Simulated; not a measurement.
# Stack of 2H-HfBr2 under 2H-ZrBr2, shifted by a third of the diagonal in a perpendicular field, part 2 of 2

Aim: how the stack of 2H-HfBr2 under 2H-ZrBr2, shifted by a third of the diagonal screens a field along its normal, and what the field does to its bands. A positive field points along +c.

Plane-wave DFT, PBE-D3(BJ), built-in PAW.

So far. Step 2 (Relaxation): The lattice constant a goes from 3.798 to 3.488 Å.

### 3. Atoms held, field 0, start network

A sawtooth potential applies the field, turning back in the middle of the vacuum. With the dipole correction the typed value is the field outside the slab. The induced dipole is small, so the SCF threshold is tight.

The cell differs from the one that the last finished run ended in (c 52.383 → 28.570 Å).

input.yaml

```yaml
crystal:
  lattice:
    - [3.4884852173, 0.0, 0.0]
    - [-1.7442426086, 3.0211168189, 0.0]
    - [0.0, 0.0, 28.5699516664]
  atoms:
    - { symbol: Br, position: [0.3333333333, 0.6666666667, 0.3150162837] }
    - { symbol: Hf, position: [0.0, 0.0, 0.3794199812] }
    - { symbol: Br, position: [0.3333333333, 0.6666666667, 0.4436618973] }
    - { symbol: Br, position: [0.6666666667, 0.3333333333, 0.5557321772] }
    - { symbol: Zr, position: [0.3333333333, 0.6666666667, 0.6202795273] }
    - { symbol: Br, position: [0.6666666667, 0.3333333333, 0.6849837163] }
kpoints:
  mp_grid: { grid: [12, 12, 1] }
  band_path:
    path: [[0, 0, 0], [0.5, 0, 0], [0.33333333, 0.33333333, 0], [0, 0, 0]]
    npoints: 16
hamiltonian:
  xc: pbe
  dispersion: d3bj
scf:
  occupations: { method: fermi_dirac, width: 0.02585 }
  convergence: { dr2_threshold: 1.0e-10 }
efield:
  axis: 3
  dipole_correction: true
  ramp_position: 0.97
  ramp_width: 0.06
  amplitude: 0
output:
  dos: { projected: true, e_range: [-6, 5] }
  write_potential: true
  write_density: true
  volumetric_format: npy
  elf: true
```

Started as:

```console
> dft run input.yaml --threads 4 --pin off --max-ram 6144MiB --backend cpu --events-out ev --progress --plain --runs-dir out
```

Numbers of over 12 decimals in the logs are rounded to 6 here.

Output:

```text
[...]
Crystal: 6 atoms, lattice volume = 301.102 Å³
Basis set: ecut = 420 eV, 5873 PW (Γ)
Bands: 40, of which v1, the nominal top of the filled ones, is band 33 counted from 1 (32 counted from 0)
Symmetry: 6 space group operations
[...]
k-points: 19 of 144 (time reversal used)
[...]
SCF iter   1: F=—  HF=-31047.005546 eV  |F-HF|=—  |Δ(HF+E_count)|=         —  Δρ=2.86e-3  dr2=3.60e-2  ethr=1.77e-3  p=-0.021 e·Å  D=-1.29e-2 V/Å  ΔV_dip=0.37 eV  dr2_dipole=7.12e-3  V_vac-E_F(+/−)=2.99/2.63 eV  ⟨swp⟩=10.6  Hψ=3849  notcnv=0
efield: sawtooth ramp at fractional position 0.9700 (set: `efield.ramp_position`, or a place that a band, a saddle search or an elastic batch's reference lends), width 0.0600; the density the first Hamiltonian is built on has a dipole p = -0.021 e·Å; the dipole correction subtracts the counter field D = -1.29e-2 V/Å, which shifts the + side's vacuum level by +0.37 eV against the − side's; the planar-averaged density in the ramp window peaks in size at 2.7e-5 e/Å³
[...]
SCF iter   2: F=—  HF=-31047.005439 eV  |F-HF|=—  |Δ(HF+E_count)|=   1.07e-4  Δρ=1.53e-3  dr2=7.98e-3  ethr=5.46e-5  p=0.003 e·Å  D=1.65e-3 V/Å  ΔV_dip=-0.05 eV  dr2_dipole=2.71e-4  V_vac-E_F(+/−)=2.98/3.03 eV  ⟨swp⟩=3.1  Hψ=1417  notcnv=0  defer=31
[...]
SCF iter  11: F=-31047.006578 eV  HF=-31047.006578 eV  |F-HF|=6.55e-11  |Δ(HF+E_count)|=  7.06e-10  Δρ=1.22e-7  dr2=5.58e-11  ethr=1.00e-12  p=0.000 e·Å  D=8.77e-5 V/Å  ΔV_dip=-0.00 eV  dr2_dipole=7.94e-15  V_vac-E_F(+/−)=3.15/3.15 eV  ⟨swp⟩=10.4  Hψ=2499  notcnv=0
SCF 1 converged in 11 iterations: F = -31047.006578 eV  dr2 = 5.58e-11
[...]
NSCF: frozen V_eff on 49 k-points
efield: sawtooth ramp at fractional position 0.9700 (kept from the solve that this one continues, or follows in the run), width 0.0600; the density the first Hamiltonian is built on has a dipole p = 0.000 e·Å; the dipole correction subtracts the counter field D = 8.77e-5 V/Å, which shifts the + side's vacuum level by -0.00 eV against the − side's; the planar-averaged density in the ramp window peaks in size at 3.7e-8 e/Å³
WARN: The output density's exchange-correlation potential varies sharply where the density is thin. Do not read a vacuum level from v_tot or v_xc, or from such a field of the output density. On a cell that repeats whose density bears no net charge and no dipole along the vacuum's axis use v_es (v_loc + v_h of the components); under efield.dipole_correction with no amplitude use v_es + v_field, which holds any externa [...]
SCF converged after 11 iterations
Free energy (F): -31047.006578 eV
[...]
Internal energy: -31047.006577 eV  (E = F + TS)
E sigma→0 (E₀):  -31047.006578 eV
Entropy (-TS):   -0.000001 eV (-0.000 meV/atom)
Fermi energy:    3.662946 eV
Dipole field:    D = 0.000088 V/Å  (p = 0.000146 e·Å, saw-weighted, corrected)
Work function:   Φ+ = 3.1520 eV   Φ− = 3.1545 eV
Levels:          The Fermi level and band energies are counted from a zero that moves with the ramp; work functions are not
[...]
--- Band table (eV; the first three rows and the last of 19) ---
  k-point 0: bands = [... 29 lower, -0.1654, -0.1654, 2.3367, 2.7474, 4.3195, 4.3195, 4.7435, 4.7435, ... 3 higher]
  k-point 1: bands = [... 29 lower, -0.3043, -0.2656, 2.3779, 2.7401, 4.1995, 4.3763, 4.5987, 4.8152, ... 3 higher]
  k-point 2: bands = [... 29 lower, -0.4989, -0.4584, 2.4045, 2.6653, 4.0317, 4.4448, 4.5750, 4.9395, ... 3 higher]
  k-point 18: bands = [... 29 lower, -1.6160, -1.5574, 3.1633, 3.4199, 5.0672, 5.2001, 5.3719, 5.6864, ... 3 higher]
```

Elapsed: 31 s, on 4 threads of Intel Xeon at 2.50GHz (Skylake/Cascade Lake), shared host; peak memory 0.86 GiB; 1.7 min of CPU time.

Reading the cycles: dr2 is the Hartree energy of the density residual (eV), the measure of convergence; HF is the Harris–Foulkes estimate of the energy, which meets the free energy F at convergence.

This step gave:

* dipole along the normal: 1.46e-4 e·Å
* gap along the path: 0.4944 eV
* smallest direct gap along the path: 1.271 eV
* ionisation energy, upper face: 3.395 eV
* electron affinity, upper face: 2.901 eV
* gap, the smaller of path and mesh: 0.4944 eV

Running mean over a fixed 2.5 Å (it still follows the layers) of the planar mean; the ramp of the sawtooth is left out. Electron's electrostatic potential energy less the Fermi level against z:

z (Å), electron's electrostatic potential energy less the Fermi level (eV) and a bar from the least value:
```
        4        3.2 ##############################
        5        3.2 ##############################
        6        3.1 ##############################
        7        2.5 #############################
        8       -2.8 ##################
        9       -6.8 #########
       10      -10.0 ##
       11       -8.5 ######
       12       -9.7 ###
       13       -5.7 ###########
       14       -1.6 ####################
       15       -3.7 ################
       16       -7.4 ########
       17      -11.1 
       18      -10.0 ##
       19       -9.9 ###
       20       -5.3 ############
       21        0.0 #######################
       22        3.0 ##############################
       23        3.1 ##############################
       24        3.2 ##############################
       25        3.2 ##############################
```

The density of states has structure finer than the step of the table below, so its rows give means over 0.2 eV, whole bins alone (the curve runs from -6 to 1.03 eV). Peaks (eV: height): -5.75: 7.11, -5.31: 9.72, -5.09: 16.7, -1.26: 13.4, -1.04: 6.64, 0.78: 5.53, 0.92: 5.11.

Table of density of states by energy, zero at the Fermi level of the run, which the smearing sets inside the gap; means over each step:

energy (eV), density of states (states/eV a cell) and a bar:
```
     -5.8        5.5 ###############
     -5.6        5.5 ###############
     -5.4        7.3 ####################
     -5.2       10.1 ############################
     -5.0       10.8 ##############################
     -4.8        6.6 ##################
     -4.6        6.4 ##################
     -4.4        7.4 #####################
     -4.2        6.2 #################
     -4.0        1.9 #####
     -3.8        0.2 #
     -3.6        0.0 
     -3.4        0.0 
     -3.2        0.0 
     -3.0        0.0 
     -2.8        0.0 
     -2.6        0.0 
     -2.4        0.0 
     -2.2        0.0 
     -2.0        0.0 
     -1.8        0.0 
     -1.6        1.7 #####
     -1.4        5.0 ##############
     -1.2        5.9 ################
     -1.0        4.5 ############
     -0.8        1.4 ####
     -0.6        0.9 ##
     -0.4        0.4 #
     -0.2        0.0 
      0.0        0.0 
      0.2        0.1 
      0.4        2.5 #######
      0.6        1.5 ####
      0.8        3.4 #########
```

Projected DOS per atom over height of the atomic layer and energy from the Fermi level. Layers: Br Hf Br Br Zr Br from below.

Ten even steps from '0' (0.00 states/eV) to '9' (3.30 states/eV), each cell a mean:
```
030030
000030
000010
000000
010000
020010
080020
040090
000010
000000
000000
000000
000000
000000
000000
000001
413414
404404
515615
617616
413314
302203
```
Columns: height of the atomic layer (Å) from 9 to 19.6 (not evenly spaced); rows upwards: energy from the Fermi level (eV) from -5.96 to 0.97.

Electronic bands along the path, in eV, zero at the Fermi level of the run, which the smearing sets inside the gap:

```tsv
point	band 30	band 31	band 32	band 33	band 34	band 35	band 36	band 37
Γ	-3.83	-3.83	-1.33	-0.92	0.66	0.66	1.08	1.08
halfway	-4.25	-4.16	-1.41	-1.19	0.52	0.96	1.29	1.39
M	-4.41	-4.30	-1.66	-1.51	1.61	1.80	2.07	2.18
halfway	-5.15	-5.11	-1.12	-0.92	1.68	1.75	2.06	2.21
K	-5.28	-5.22	-0.50	-0.24	1.40	1.54	1.71	2.02
halfway	-4.59	-4.50	-1.28	-1.06	0.32	0.81	1.53	1.80
Γ	-3.83	-3.83	-1.33	-0.92	0.66	0.66	1.08	1.08
```

Valence density in the ca plane at fractional y = 0.667, with atoms of Br and Zr within 0.2 Å of it. It is the smooth field of the valence electrons, not physical close to the nuclei.

Ten steps, logarithmic in the rise over the least value, from '0' (0.0 e/Å³) to '9' (3.9 e/Å³), each cell a mean:
```
33334554333321112345544333345554310000000000
22334654332221112355554333345554310000000000
44434554344432112345544344344554210000000000
66544334566654211233444677544433210000000000
77754334677775311122336899853322100000000000
45764334674576421112247999963221000000000000
66764334676676311112347999963221100000000000
77654334567765311123335788743332100000000000
55544444455543111234444455444443210000000000
```
Columns run along c (16.0 Å, from fractional 0.31 to 0.87 of the cell), rows up along a (3.5 Å). Atoms in or near the plane, at fractional coordinates: Br at (0.32, 0.33), Br at (0.44, 0.33), Zr at (0.62, 0.33).

Electrostatic potential energy in the ca plane at fractional y = 0.667, with atoms of Br and Zr within 0.2 Å of it. With pseudopotentials it is smooth inside the atoms' cores, unlike the true potential.

Ten even steps from '0' (-72 eV) to '9' (7 eV), each cell a mean:
```
99998888999999999998999999999899999999999999
99998778999999999998899999999889999999999999
99998888999999999999999988999999999999999999
77899999987789999999998766789999999999999999
11589999841148999999987311479999999999999999
00279999710027999999986100279999999999999999
00389999720027999999986200379999999999999999
34789999864479999999998544689999999999999999
88999889998899999999999888899999999999999999
```
Columns run along c (16.0 Å, from fractional 0.31 to 0.87 of the cell; values clipped at the 3rd and 97th percentile), rows up along a (3.5 Å). Atoms in or near the plane, at fractional coordinates: Br at (0.32, 0.33), Br at (0.44, 0.33), Zr at (0.62, 0.33).

ELF in the ca plane at fractional y = 0.667, with atoms of Br and Zr within 0.2 Å of it. It is the smooth field of the valence electrons, not physical close to the nuclei.

Ten even steps from '0' (0.00) to '9' (0.89), each cell a mean:
```
33211321123321003789874222258898742000000000
11101331011100004789874333358998752100000000
66421221256653002688863121147888631000000000
99852112699998300255531366214554310000000000
45884115885599710012214888731211000000000000
00685125840069820000127824961100000000000000
11784115861179720001116856841110000000000000
88973113798899500123312688512332100000000000
88731111478886201467751133126776521000000000
```
Columns run along c (16.0 Å, from fractional 0.31 to 0.87 of the cell), rows up along a (3.5 Å). Atoms in or near the plane, at fractional coordinates: Br at (0.32, 0.33), Br at (0.44, 0.33), Zr at (0.62, 0.33).

The gap is 0.49 eV, with the valence edge 3.40 eV and the conduction edge 2.90 eV under the upper vacuum level. Spin-orbit coupling, left out in this run, matters for the bands of elements this heavy.

### 4. Atoms held, field 0.1 V/Å

input.yaml: that of step 3 with these lines changed.

```diff
@@ -26,7 +26,6 @@
   dipole_correction: true
-  ramp_position: 0.97
-  ramp_width: 0.06
-  amplitude: 0
+  ramp_position: 0.9615
+  ramp_width: 0.077
+  amplitude: 0.1
 output:
-  dos: { projected: true, e_range: [-6, 5] }
   write_potential: true
@@ -34,2 +33 @@
   volumetric_format: npy
-  elf: true
```

Output:

```text
[...]
Crystal: 6 atoms, lattice volume = 301.102 Å³
Basis set: ecut = 420 eV, 5873 PW (Γ)
Bands: 40, of which v1, the nominal top of the filled ones, is band 33 counted from 1 (32 counted from 0)
Symmetry: 6 space group operations
[...]
k-points: 19 of 144 (time reversal used)
[...]
k-point 0: bands = [... 29 lower, -0.1130, -0.1130, 2.3667, 2.7142, 4.3866, 4.3866, 4.6738, 4.6738, ... 3 higher]
  k-point 1: bands = [... 29 lower, -0.3405, -0.2128, 2.4126, 2.7026, 4.2661, 4.4433, 4.5286, 4.7457, ... 3 higher]
  k-point 2: bands = [... 29 lower, -0.4745, -0.3922, 2.4595, 2.6081, 4.0835, 4.3909, 4.6419, 4.9858, ... 3 higher]
  k-point 18: bands = [... 29 lower, -1.6136, -1.5492, 3.2305, 3.3502, 5.1332, 5.2674, 5.3402, 5.6166, ... 3 higher]
[key lines of the parts left out:]
SCF converged after 14 iterations
Free energy (F): -31047.009799 eV
Fermi energy:    3.651149 eV
Dipole field:    D = 0.038622 V/Å  (p = 0.064267 e·Å, saw-weighted, corrected)
```

Wall time 38 s (4 threads); peak memory 0.78 GiB.

The dipole is 0.0643 e·Å, and the gap 0.611 eV.

### 5. Single point, field -0.1 V/Å

input.yaml: that of step 4 with these lines changed.

```diff
@@ -28,3 +28,3 @@
   ramp_width: 0.077
-  amplitude: 0.1
+  amplitude: -0.1
 output:
```

Output:

```text
[...]
Crystal: 6 atoms, lattice volume = 301.102 Å³
Basis set: ecut = 420 eV, 5873 PW (Γ)
Bands: 40, of which v1, the nominal top of the filled ones, is band 33 counted from 1 (32 counted from 0)
Symmetry: 6 space group operations
[...]
k-points: 19 of 144 (time reversal used)
[...]
k-point 0: bands = [... 29 lower, -0.1083, -0.1083, 2.2906, 2.7944, 4.2525, 4.2525, 4.8110, 4.8110, ... 3 higher]
  k-point 1: bands = [... 29 lower, -0.3512, -0.2094, 2.3274, 2.7911, 4.1321, 4.3095, 4.6655, 4.8821, ... 3 higher]
  k-point 2: bands = [... 29 lower, -0.4713, -0.4187, 2.3415, 2.7285, 3.9715, 4.5006, 4.5082, 4.8801, ... 3 higher]
  k-point 18: bands = [... 29 lower, -1.6805, -1.4976, 3.0963, 3.4873, 5.0011, 5.1331, 5.3834, 5.7540, ... 3 higher]
[key lines of the parts left out:]
SCF converged after 13 iterations
Free energy (F): -31047.009774 eV
Fermi energy:    3.668667 eV
Dipole field:    D = -0.038522 V/Å  (p = -0.064101 e·Å, saw-weighted, corrected)
```

Run time: 39 s. Hardware: 4 threads; peak memory 0.77 GiB.

The dipole is -0.0641 e·Å, and the gap 0.371 eV.

### 6. Response, atoms held

This step: plane-wave DFT, PBE-D3(BJ), built-in PAW; response to a field along the normal, atoms held.

The dipoles give the slope, and the difference of two potentials shows where the field is screened.

This step gave:

```yaml
equivalent_conductor_thickness_p_eps_0ae: 11.02 Å
distance_between_the_outer_atoms: 10.57 Å
```

Dipole of the cell against applied field:

```tsv
applied field (V/Å)	dipole of the cell (e·Å)
-0.1000	-0.0641
0.0000	1.5e-4
0.1000	0.0643
```

Local field over the applied field, running mean. From the potentials at -0.1 and 0.1 V/Å; running mean over 2.8 Å. The local field over applied field by z:

```tsv
z (Å)	local field over applied field
5	0.994
6	0.959
7	0.793
8	0.487
9	0.214
10	0.103
11	0.0985
12	0.107
13	0.236
14	0.353
15	0.317
16	0.166
17	0.0971
18	0.0999
19	0.129
20	0.320
21	0.633
22	0.896
23	0.984
24	0.998
```

Electrons, planar mean, per unit field. Table of induced electron density by z:

```tsv
z (Å)	induced electron density (e/Å³ per V/Å)
4.5	1.0e-5
5.0	2.5e-5
5.5	6.3e-5
6.0	1.6e-4
6.5	4.1e-4
7.0	0.00102
7.5	0.00232
8.0	0.00354
8.5	0.00198
9.0	9.1e-4
9.5	-2.1e-4
10.0	-8.5e-4
10.5	5.1e-4
11.0	-1.6e-4
11.5	2.2e-4
12.0	6.2e-4
12.5	-5.7e-4
13.0	-0.00131
13.5	-0.00265
14.0	-0.00143
14.5	0.00110
15.0	0.00271
15.5	0.00147
16.0	6.7e-4
16.5	-4.1e-4
17.0	-5.1e-4
17.5	1.5e-4
18.0	-5.1e-4
18.5	8.0e-4
19.0	3.8e-4
19.5	-9.1e-4
20.0	-0.00175
20.5	-0.00357
21.0	-0.00254
21.5	-0.00113
22.0	-4.3e-4
22.5	-1.6e-4
23.0	-5.9e-5
23.5	-2.1e-5
24.0	-7.9e-6
```

The smaller of the gaps on the path and on the k-mesh, counted as 0 under 0.03 eV. Gap against applied field:

```tsv
applied field (V/Å)	gap (eV)
-0.1000	0.371
0.0000	0.494
0.1000	0.611
```

By hand: between -0.1 and 0.1 V/Å the dipole changes by 0.1284 e·Å, a slope of 0.6418 e·Å²/V. A perfect conductor of thickness t has p = ε₀AEt, so t = 180.95 × 0.6418 / 10.539 = 11.02 Å (e/ε₀ = 180.95 V·Å, A in Å²).

The induced dipole is that of a conductor 11.02 Å thick.

### 7. Summary of results

| Quantity | Value |
| --- | --- |
| gap without field | 0.494 eV |
| ionisation energy, upper face | 3.40 eV |
| electron affinity, upper face | 2.90 eV |
| equivalent conductor thickness, atoms held | 11.0 Å |

What this shows: The induced dipole equals that of a perfect conductor 11.02 Å thick, while the outer atoms lie 10.57 Å apart; an out-of-plane ε follows only once a thickness t is chosen, by 1 − 1/ε = 11.02 Å / t. The gap goes from 0.49 eV to 0.37 eV at -0.1 V/Å. With the field reversed the gap is 0.61 eV at 0.1 V/Å. Semilocal functionals give gaps that are too small, and excitons are not included. Spin-orbit coupling is left out, which matters for the bands of elements this heavy.

[Logs are printed without paths, hosts, clocks, repeated set-up lines and the standing remarks that a program may print on its own settings, such as how far it seeks lower states.]

[Hosts, paths, dates, database ids (printed as entryN), source tags and the programs' standing remarks are cut or masked in the printed files.]

[Maps of the electrostatic potential energy from the program leave out the sawtooth potential of an applied field or a dipole correction, so their vacuum need not be flat; planar profiles and work functions include it.]

[The density of states shown here was stored with 400 of the rows of the run's finer table, so its peaks can read low, often by over a quarter, or be missed, and its means over a window can be off by a tenth or more.]
